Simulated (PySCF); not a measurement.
Gas-phase reaction: 2 B + 2 H2 + N2 → 2 HBNH

Computed with PySCF (xtb for GFN2) and rigid-rotor harmonic-oscillator thermochemistry at 1 bar. † marks an energy on the PBE0/def2-TZVP geometry and frequencies; other levels use their own. MP2 freezes the core. 6-31G* has spherical d functions here. Open shells (unrestricted): B (multiplicity 2); the rest are closed-shell singlets. GFN2 has no spin-polarisation term. Spin-orbit splitting is ignored; it lowers the true energy and changes the entropy of B. B3LYP is the form with VWN-RPA correlation. HBNH: computed as isolated molecules; such fragments, hydroxides, amides, oligomers or adducts are transient or little studied in the gas. MP2 isn't extrapolated to the basis-set limit.

GFN2-xTB gives ΔH°(298 K) = -1811 kJ.

What do MP2/def2-SVP†, B3LYP/6-31G*, PBE0/def2-TZVP give?

MP2/def2-SVP†: -1077 kJ; B3LYP/6-31G*: -1056 kJ; PBE0/def2-TZVP: -1097 kJ. For scale, ΔH°(298 K) is -1811 kJ at this level, -1074 kJ at ωB97M-V/def2-TZVP†, and runs from -1811 to -839 kJ over the 20 levels computed († marks an energy on the PBE0/def2-TZVP geometry).
